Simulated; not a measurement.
rock-salt MgO, cell Mg32O32, fixed volume of 9.62 Å³/atom; nuclei sampled as classical particles and, by path-integral MD with a finite ring of beads, as quantum ones (0.7 ps or more). These are PBE (plane waves, PAW) values and carry that method's errors. One k-point; classical U_iso scaled to the target temperature; U_iso is uncertain by up to 4 %.

```
T (K)  beads  3k_BT/2 (meV)  quantum kinetic energy (meV/atom)  U_iso of O, classical (Å²)  U_iso of O, quantum (Å²)
-----  -----  -------------  ---------------------------------  --------------------------  ------------------------
300        6           38.8                               49.6                      0.0029                    0.0036
600        5           77.6                                  ?                      0.0057                    0.0063
```

Question: Use an Einstein model of the phonons, K = (3/4)ħω coth(ħω/2k_BT), fixed at the 300 K row, to predict the withheld kinetic energy.

Answer: K = 49.6 meV at 300 K needs ħω = 49 meV. At 600 K this gives 83.2 meV; the path-integral run gave 83.4 meV, 0.2 meV above the model, which puts all modes at one frequency.
